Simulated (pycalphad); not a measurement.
Freezing of Al-Cu alloys with rising Cu

Computed with pycalphad from the COST 507 light-alloy database (1999), at 1 atm. The data set is of 1999 and partly superseded. Amounts are mole fractions of atoms.

Scheil-Gulliver runs (no diffusion in the solid, steps of 2 K) beside full equilibrium.

```tsv
alloy	liquidus (K)	Scheil, half solid (K)	Scheil, 80 % solid (K)	Scheil, invariant end (K)	liquid left at that end	equilibrium solidus (K)
Al-10.49Cu (wt.%)	905	880	at the invariant end	821	0.23	821
Al-15.29Cu (wt.%)	891	852	at the invariant end	821	0.36	821
Al-19.8Cu (wt.%)	876	821	at the invariant end	821	0.50	821
```
